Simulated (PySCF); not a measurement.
Gas-phase reaction: 2 Zn + C₄H₁₀ (isobutane) ⇌ 2 ZnCH₃ + C₂H₄

Computed with PySCF and rigid-rotor harmonic-oscillator thermochemistry at 1 bar. † marks an energy on the PBE0/def2-TZVP geometry and frequencies; other levels use their own. MP2 and CCSD(T) freeze the core. 6-31G* has spherical d functions here. Open shells (unrestricted): ZnCH₃ (multiplicity 2); the rest are closed-shell singlets. B3LYP is the form with VWN-RPA correlation. Zn: all electrons, no relativistic terms. ZnCH₃: computed as isolated molecules; such fragments, hydroxides, amides, oligomers or adducts are transient or little studied in the gas. MP2 isn't extrapolated to the basis-set limit. CCSD(T) isn't extrapolated to the basis-set limit.

```tsv
level	ΔH°(298 K), kJ
B3LYP/6-31G*	(withheld)
BLYP/def2-TZVP†	322
CCSD(T)/def2-SVP†	(withheld)
HF/def2-TZVP†	(withheld)
MP2/def2-SVP†	344
MP2/def2-TZVPP†	332
PBE/def2-SVP	323
PBE/def2-TZVP†	(withheld)
r2SCAN/def2-TZVP†	302
LDA/def2-TZVP†	365
```

Complete the blanks.


- B3LYP/6-31G*, ΔH°(298 K), kJ: 248
- CCSD(T)/def2-SVP†, ΔH°(298 K), kJ: 368
- HF/def2-TZVP†, ΔH°(298 K), kJ: 285
- PBE/def2-TZVP†, ΔH°(298 K), kJ: 327
